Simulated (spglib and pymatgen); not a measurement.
Space group P2₁/c (No. 14); a = 9.3743 Å, b = 8.8018 Å, c = 5.3348 Å, α = 90.00°, β = 101.93°, γ = 90.00°

```json
[
 {"atom": "Li", "site": "4e", "symmetry": "1", "x": "0.2477", "y": "0.9974", "z": "0.0093"},
 {"atom": "Fe", "site": "4e", "symmetry": "1", "x": "0.2503", "y": "0.3527", "z": "0.0124"},
 {"atom": "Si", "site": "4e", "symmetry": "1", "x": "0.0478", "y": "0.8387", "z": "0.2709"},
 {"atom": "Si", "site": "4e", "symmetry": "1", "x": "0.5474", "y": "0.1609", "z": "0.2909"},
 {"atom": "O", "site": "4e", "symmetry": "1", "x": "0.3776", "y": "0.4969", "z": "0.2292"},
 {"atom": "O", "site": "4e", "symmetry": "1", "x": "0.6032", "y": "0.2709", "z": "0.0813"},
 {"atom": "O", "site": "4e", "symmetry": "1", "x": "0.1072", "y": "0.7665", "z": "0.0263"},
 {"atom": "O", "site": "4e", "symmetry": "1", "x": "0.3665", "y": "0.1641", "z": "0.2277"},
 {"atom": "O", "site": "4e", "symmetry": "1", "x": "0.1327", "y": "0.3338", "z": "0.2944"},
 {"atom": "O", "site": "4e", "symmetry": "1", "x": "0.1179", "y": "0.0068", "z": "0.3022"}
]
```

Primitive lattice vectors (Å):
```
 9.3743   0.0000   0.0000
 0.0000   8.8018   0.0000
-1.1026   0.0000   5.2196
```

**Question.** Give the reciprocal lattice vectors (with 2π) and the volume of the Brillouin zone.

**Answer.** rows in 1/Å:
```
0.6703  0.0000  0.1416
0.0000  0.7139  0.0000
0.0000  0.0000  1.2038
```

Zone volume 0.5760 Å⁻³.

**Question.** Reduce the Γ-centred 3×3×5 Monkhorst–Pack mesh by symmetry and time reversal: how many points are left?

**Answer.** 16 of 45.

The structure is the DFT-relaxed one (GGA, GGA+U or r2SCAN) of Materials Project entry mp-19061. By spglib and pymatgen, symprec 0.01 Å.
